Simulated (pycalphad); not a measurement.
CALPHAD calculation (pycalphad, COST 507 light-alloy database (1999)), 1 atm. The data set is of 1999 and partly superseded. Phase fractions are per mole of atoms.

Q: Give the equilibrium state of Al-8.97Sn-13.66Zn (at.%) at 202 °C.

A: fcc, fraction 0.821, with <0.01 Sn, 6.0 Zn at.%; liquid, fraction 0.106, with 84.6 Sn, 14.1 Zn at.%; hcp (Zn), fraction 0.073, with 0.05 Sn, 99.28 Zn at.%.

Q: Give the equilibrium state of Al-8.97Sn-13.66Zn (at.%) at 552 °C.

A: liquid, fraction 0.581, with 15.4 Sn, 19.7 Zn at.%; fcc, fraction 0.419, with 0.09 Sn, 5.3 Zn at.%.
